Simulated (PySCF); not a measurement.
Gas-phase reaction: 4 SnH3F ⇌ 3 SnH4 + SnF3 + F

Computed with PySCF and rigid-rotor harmonic-oscillator thermochemistry at 1 bar. † marks an energy on the PBE0/def2-TZVP geometry and frequencies. MP2 freezes the core. Open shells (unrestricted): SnF3 (multiplicity 2), F (multiplicity 2, electronic degeneracy 6); the rest are closed-shell singlets. Spin-orbit splitting is ignored; it lowers the true energy and changes the entropy of F. B3LYP is the form with VWN-RPA correlation. Sn: scalar-relativistic def2 core potential, no spin-orbit coupling. SnH3F, SnF3: computed as isolated molecules; such fragments, hydroxides, amides, oligomers or adducts are transient or little studied in the gas. MP2 isn't extrapolated to the basis-set limit; its ΔH°(298 K) is 459.8 kJ in def2-SVP and 491.5 kJ in def2-TZVPP. The harmonic model lacks anharmonicity and excited electronic states, which grow with temperature; levels with a mode under 35 cm⁻¹ are left out.

ΔH° and ΔS° at 298 K: B3LYP/def2-TZVP† 457 kJ, 104 J/K; HF/def2-TZVP† 335 kJ, 104 J/K; M06-2X/def2-TZVP† 494 kJ, 104 J/K; MP2/def2-TZVPP† 492 kJ, 104 J/K.

With the heat capacities included, give log10 K (1 bar) at 600, 1000, 1400, 2000, 2500 K from B3LYP/def2-TZVP†, HF/def2-TZVP†, M06-2X/def2-TZVP†, MP2/def2-TZVPP†.


```json
[
 {"T (K)": "600", "B3LYP/def2-TZVP†": "-34.3", "HF/def2-TZVP†": "-23.7", "M06-2X/def2-TZVP†": "-37.6", "MP2/def2-TZVPP†": "-37.3"},
 {"T (K)": "1000", "B3LYP/def2-TZVP†": "-18.4", "HF/def2-TZVP†": "-12.0", "M06-2X/def2-TZVP†": "-20.4", "MP2/def2-TZVPP†": "-20.2"},
 {"T (K)": "1400", "B3LYP/def2-TZVP†": "-11.6", "HF/def2-TZVP†": "-7.0", "M06-2X/def2-TZVP†": "-13.0", "MP2/def2-TZVPP†": "-12.9"},
 {"T (K)": "2000", "B3LYP/def2-TZVP†": "-6.5", "HF/def2-TZVP†": "-3.3", "M06-2X/def2-TZVP†": "-7.5", "MP2/def2-TZVPP†": "-7.4"},
 {"T (K)": "2500", "B3LYP/def2-TZVP†": "-4.1", "HF/def2-TZVP†": "-1.6", "M06-2X/def2-TZVP†": "-4.9", "MP2/def2-TZVPP†": "-4.9"}
]
```
